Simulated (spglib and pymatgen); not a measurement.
**TiCo2 structure problem**

```
CELL_PARAMETERS angstrom
      4.73368     0.00000     0.00000
     -2.36684     4.09949     0.00000
      0.00000     0.00000    15.39210
ATOMIC_POSITIONS crystal
  Ti 0.00000 0.00000 0.90569
  Ti 0.00000 0.00000 0.09431
  Ti 0.00000 0.00000 0.40569
  Ti 0.00000 0.00000 0.59431
  Ti 0.66667 0.33333 0.15527
  Ti 0.33333 0.66667 0.84473
  Ti 0.33333 0.66667 0.65527
  Ti 0.66667 0.33333 0.34473
  Co 0.66667 0.33333 0.87455
  Co 0.33333 0.66667 0.12545
  Co 0.33333 0.66667 0.37455
  Co 0.66667 0.33333 0.62545
  Co 0.50000 0.00000 0.00000
  Co 0.50000 0.50000 0.50000
  Co 0.00000 0.50000 0.00000
  Co 0.50000 0.00000 0.50000
  Co 0.50000 0.50000 0.00000
  Co 0.00000 0.50000 0.50000
  Co 0.83600 0.67201 0.75000
  Co 0.16400 0.32799 0.25000
  Co 0.16400 0.83600 0.25000
  Co 0.83600 0.16400 0.75000
  Co 0.32799 0.16400 0.75000
  Co 0.67201 0.83600 0.25000
```

Q: Compute the reciprocal basis b1, b2, b3 (a_i·b_j = 2π δ_ij).

A: rows in 1/Å:
```
1.3273  0.7663  0.0000
0.0000  1.5327  0.0000
0.0000  0.0000  0.4082
```

Zone volume 0.8304 Å⁻³.

Q: How many irreducible k-points remain of a Γ-centred 6×6×2 mesh, with time reversal?

A: 14 of 72.

The structure is the DFT-relaxed one (GGA, GGA+U or r2SCAN) of Materials Project entry mp-1191422. Worked out with spglib and pymatgen to 0.01 Å.
